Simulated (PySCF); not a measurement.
Gas-phase reaction: CS2 + 3 C3H6 (propylene) = 2 (CH3)2S + 6 CH

Computed with PySCF (xtb for GFN2) and rigid-rotor harmonic-oscillator thermochemistry at 1 bar. † marks an energy on the PBE0/def2-TZVP geometry and frequencies; other levels use their own. 6-31G* has spherical d functions here. Open shells (unrestricted): CH (multiplicity 2, electronic degeneracy 4); the rest are closed-shell singlets. GFN2 has no spin-polarisation term. Spin-orbit splitting is ignored; it lowers the true energy and changes the entropy of CH. B3LYP is the form with VWN-RPA correlation. The harmonic model lacks anharmonicity and excited electronic states, which grow with temperature; levels with a mode under 35 cm⁻¹ are left out. Internal rotation in C3H6 (propylene), (CH3)2S is treated as a harmonic vibration of one conformer, which makes the entropy rough. Warning, spin contamination: CH (B3LYP/def2-TZVP†, BLYP/def2-TZVP†, M06-2X/def2-TZVP†, PBE/def2-SVP, PBE0/def2-QZVP†, LDA/def2-TZVP†, ωB97M-V/def2-TZVP†).

```json
[
 {"level": "B3LYP/6-31G*", "ΔE electronic, kJ": "3446", "ΔH°(298 K), kJ": "3331", "ΔS°(298 K), J/K": "635", "ΔG°(1600 K), kJ": "2266"},
 {"level": "B3LYP/def2-TZVP†", "ΔE electronic, kJ": "3411", "ΔH°(298 K), kJ": "3297", "ΔS°(298 K), J/K": "633", "ΔG°(1600 K), kJ": "2235"},
 {"level": "BLYP/def2-TZVP†", "ΔE electronic, kJ": "3428", "ΔH°(298 K), kJ": "3314", "ΔS°(298 K), J/K": "633", "ΔG°(1600 K), kJ": "2252"},
 {"level": "GFN2-xTB", "ΔE electronic, kJ": "3962", "ΔH°(298 K), kJ": "3848", "ΔS°(298 K), J/K": "629", "ΔG°(1600 K), kJ": "2792"},
 {"level": "M06-2X/def2-TZVP†", "ΔE electronic, kJ": "3455", "ΔH°(298 K), kJ": "3341", "ΔS°(298 K), J/K": "633", "ΔG°(1600 K), kJ": "2279"},
 {"level": "PBE/def2-SVP", "ΔE electronic, kJ": "3695", "ΔH°(298 K), kJ": "3584", "ΔS°(298 K), J/K": "633", "ΔG°(1600 K), kJ": "2526"},
 {"level": "PBE0/def2-QZVP†", "ΔE electronic, kJ": "3505", "ΔH°(298 K), kJ": "3391", "ΔS°(298 K), J/K": "633", "ΔG°(1600 K), kJ": "2329"},
 {"level": "LDA/def2-TZVP†", "ΔE electronic, kJ": "4034", "ΔH°(298 K), kJ": "3920", "ΔS°(298 K), J/K": "633", "ΔG°(1600 K), kJ": "2858"},
 {"level": "ωB97M-V/def2-TZVP†", "ΔE electronic, kJ": "3429", "ΔH°(298 K), kJ": "3315", "ΔS°(298 K), J/K": "633", "ΔG°(1600 K), kJ": "2253"}
]
```
ΔH° is lowest at B3LYP/def2-TZVP† and highest at LDA/def2-TZVP†. No reference value is set beside these.
